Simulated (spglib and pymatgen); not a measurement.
## ScGePt: one structure

```cif
data_Ge4Pt4Sc4
_chemical_formula_sum 'Sc4 Ge4 Pt4'
_space_group_name_H-M_alt 'Pnma'
_space_group_IT_number 62
_space_group_name_Hall '-P 2ac 2n'
_cell_length_a 6.63976
_cell_length_b 4.22966
_cell_length_c 7.43424
_cell_angle_alpha 90.000
_cell_angle_beta 90.000
_cell_angle_gamma 90.000
loop_
_atom_site_label
_atom_site_type_symbol
_atom_site_symmetry_multiplicity
_atom_site_Wyckoff_symbol
_atom_site_fract_x
_atom_site_fract_y
_atom_site_fract_z
_atom_site_occupancy
Sc1 Sc 4 c 0.00105 0.75000 0.29549 1
Ge1 Ge 4 c 0.30404 0.25000 0.40749 1
Pt1 Pt 4 c 0.20482 0.25000 0.08268 1
```

List the strongest reflections for Cu Kα radiation (λ = 1.54184 Å).

Simulated powder pattern, Cu Kα, λ = 1.54184 Å (kinematic, ideal powder, no thermal factors, no anomalous dispersion; the 30 strongest lines at most, above 1 %, up to 2θ = 90°):

```json
[
 {"2θ (°)": "17.91", "d (Å)": "4.952", "I/Imax (%)": "29", "hkl": "(101)"},
 {"2θ (°)": "23.94", "d (Å)": "3.717", "I/Imax (%)": "20", "hkl": "(002)"},
 {"2θ (°)": "24.21", "d (Å)": "3.676", "I/Imax (%)": "42", "hkl": "(011)"},
 {"2θ (°)": "26.85", "d (Å)": "3.320", "I/Imax (%)": "59", "hkl": "(200)"},
 {"2θ (°)": "27.50", "d (Å)": "3.243", "I/Imax (%)": "32", "hkl": "(102)"},
 {"2θ (°)": "27.74", "d (Å)": "3.216", "I/Imax (%)": "72", "hkl": "(111)"},
 {"2θ (°)": "34.86", "d (Å)": "2.574", "I/Imax (%)": "34", "hkl": "(112)"},
 {"2θ (°)": "36.28", "d (Å)": "2.476", "I/Imax (%)": "36", "hkl": "(202)"},
 {"2θ (°)": "36.47", "d (Å)": "2.464", "I/Imax (%)": "83", "hkl": "(211)"},
 {"2θ (°)": "42.27", "d (Å)": "2.138", "I/Imax (%)": "100", "hkl": "(013)"},
 {"2θ (°)": "42.62", "d (Å)": "2.121", "I/Imax (%)": "41", "hkl": "(301)"},
 {"2θ (°)": "42.76", "d (Å)": "2.115", "I/Imax (%)": "54", "hkl": "(020)"},
 {"2θ (°)": "47.98", "d (Å)": "1.896", "I/Imax (%)": "9.8", "hkl": "(311)"},
 {"2θ (°)": "50.79", "d (Å)": "1.798", "I/Imax (%)": "50", "hkl": "(213)"},
 {"2θ (°)": "51.03", "d (Å)": "1.790", "I/Imax (%)": "8.4", "hkl": "(104)"},
 {"2θ (°)": "51.22", "d (Å)": "1.784", "I/Imax (%)": "21", "hkl": "(220)"},
 {"2θ (°)": "51.59", "d (Å)": "1.772", "I/Imax (%)": "12", "hkl": "(122)"},
 {"2θ (°)": "52.78", "d (Å)": "1.734", "I/Imax (%)": "32", "hkl": "(312)+(221)"},
 {"2θ (°)": "56.77", "d (Å)": "1.622", "I/Imax (%)": "9.0", "hkl": "(204)"},
 {"2θ (°)": "57.29", "d (Å)": "1.608", "I/Imax (%)": "19", "hkl": "(222)"},
 {"2θ (°)": "61.96", "d (Å)": "1.498", "I/Imax (%)": "27", "hkl": "(321)"},
 {"2θ (°)": "69.71", "d (Å)": "1.349", "I/Imax (%)": "23", "hkl": "(314)"},
 {"2θ (°)": "72.27", "d (Å)": "1.307", "I/Imax (%)": "11", "hkl": "(501)"},
 {"2θ (°)": "74.18", "d (Å)": "1.278", "I/Imax (%)": "10.0", "hkl": "(231)"},
 {"2θ (°)": "77.97", "d (Å)": "1.225", "I/Imax (%)": "17", "hkl": "(033)"},
 {"2θ (°)": "80.01", "d (Å)": "1.199", "I/Imax (%)": "23", "hkl": "(512)"},
 {"2θ (°)": "83.23", "d (Å)": "1.161", "I/Imax (%)": "8.3", "hkl": "(206)"},
 {"2θ (°)": "84.23", "d (Å)": "1.150", "I/Imax (%)": "12", "hkl": "(233)"},
 {"2θ (°)": "85.79", "d (Å)": "1.133", "I/Imax (%)": "8.3", "hkl": "(332)"},
 {"2θ (°)": "87.78", "d (Å)": "1.112", "I/Imax (%)": "14", "hkl": "(521)"}
]
```

Coordinates from mp-1095253 of the Materials Project (computed, not measured). Analysis: spglib and pymatgen, 0.01 Å.
